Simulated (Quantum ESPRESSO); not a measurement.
Field gradients of K₂NaTlCl₆ from a PBE PAW density (pw.x of a modified build of Quantum ESPRESSO, JTH datasets) with the all-electron reconstruction of Petrilli and co-workers, 30 Ha, k-mesh 4×4×4 through Γ:

```yaml
crystal:
  lattice:
    - [0.00000, 5.34298, 5.34298]
    - [5.34298, 0.00000, 5.34298]
    - [5.34298, 5.34298, 0.00000]
  atoms:
    - { symbol: K, position: [0.75000, 0.75000, 0.75000] }
    - { symbol: K, position: [0.25000, 0.25000, 0.25000] }
    - { symbol: Na, position: [0.50000, 0.50000, 0.50000] }
    - { symbol: Tl, position: [0.00000, 0.00000, 0.00000] }
    - { symbol: Cl, position: [0.75581, 0.24419, 0.24419] }
    - { symbol: Cl, position: [0.24419, 0.75581, 0.75581] }
    - { symbol: Cl, position: [0.24419, 0.75581, 0.24419] }
    - { symbol: Cl, position: [0.75581, 0.24419, 0.75581] }
    - { symbol: Cl, position: [0.24419, 0.24419, 0.75581] }
    - { symbol: Cl, position: [0.75581, 0.75581, 0.24419] }
```
Geometry: a computed entry of the Materials Project; it was not checked against measured cells. It is K2NaTlCl6 in Fm-3m; whether this form has been observed was not checked. Stability against distortions was not tested.

Vzz is the sum of three terms, each taken along its main axis: the smooth valence density, the ions (nucleus and frozen core) with the augmentation charges of all other spheres, and the all-electron minus smooth density in the atom's own sphere. The split hangs on the datasets.  Cores are frozen. Against all-electron runs on small test molecules, this scheme's |Vzz| missed by −3 to −9 % on Cl.

| site | smooth valence density | ions and other spheres | own sphere | Vzz (a.u.) |
|---|---|---|---|---|
| Cl (atoms 5, 6, 7, 8, 9, 10) | -0.053 | 0.159 | (withheld) | (withheld) |

Question: Fill in the missing entries.

Answer: 
- Cl (atoms 5, 6, 7, 8, 9, 10), own sphere: 1.296
- Cl (atoms 5, 6, 7, 8, 9, 10), Vzz (a.u.): 1.401
